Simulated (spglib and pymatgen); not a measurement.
```cif
data_Cu16Li8O16
_chemical_formula_sum 'Li8 Cu16 O16'
_space_group_name_H-M_alt 'P42/nmc :1'
_space_group_IT_number 137
_space_group_name_Hall 'P 4n 2n -1n'
_cell_length_a 5.67570
_cell_length_b 5.67570
_cell_length_c 12.36555
_cell_angle_alpha 90.000
_cell_angle_beta 90.000
_cell_angle_gamma 90.000
loop_
_space_group_symop_operation_xyz
  'x, y, z'
  '-y+1/2, x+1/2, z+1/2'
  '-x, -y, z'
  'y+1/2, -x+1/2, z+1/2'
  'x+1/2, -y+1/2, -z+1/2'
  '-y, -x, -z'
  '-x+1/2, y+1/2, -z+1/2'
  'y, x, -z'
  '-x+1/2, -y+1/2, -z+1/2'
  'y, -x, -z'
  'x+1/2, y+1/2, -z+1/2'
  '-y, x, -z'
  '-x, y, z'
  'y+1/2, x+1/2, z+1/2'
  'x, -y, z'
  '-y+1/2, -x+1/2, z+1/2'
loop_
_atom_site_label
_atom_site_type_symbol
_atom_site_symmetry_multiplicity
_atom_site_Wyckoff_symbol
_atom_site_fract_x
_atom_site_fract_y
_atom_site_fract_z
_atom_site_occupancy
Li1 Li 8 g 0.25485 0.00000 0.07212 1
Cu1 Cu 8 g 0.00000 0.24576 0.24335 1
Cu2 Cu 8 g 0.24796 0.00000 0.40286 1
O1 O 8 g 0.00000 0.24053 0.39304 1
O2 O 8 g 0.00000 0.25933 0.09270 1
```

Q: Decompose the zone-centre vibrations into irreducible representations and say which are IR or Raman active.

A: Point group 4/mmm, 40 atoms in the primitive cell, 120 modes. Γ = 10A1g + 5A2g + 10B1g + 5B2g + 15Eg + 5A1u + 10A2u + 5B1u + 10B2u + 15Eu. Acoustic: A2u + Eu. IR active: 9A2u + 14Eu. Raman active: 10A1g + 10B1g + 5B2g + 15Eg. Silent: 5A2g + 5A1u + 5B1u + 10B2u. (Labels as in phonopy's character tables, standard setting.)

The structure is the DFT-relaxed one (GGA, GGA+U or r2SCAN) of Materials Project entry mp-553966. By spglib and pymatgen, symprec 0.01 Å.
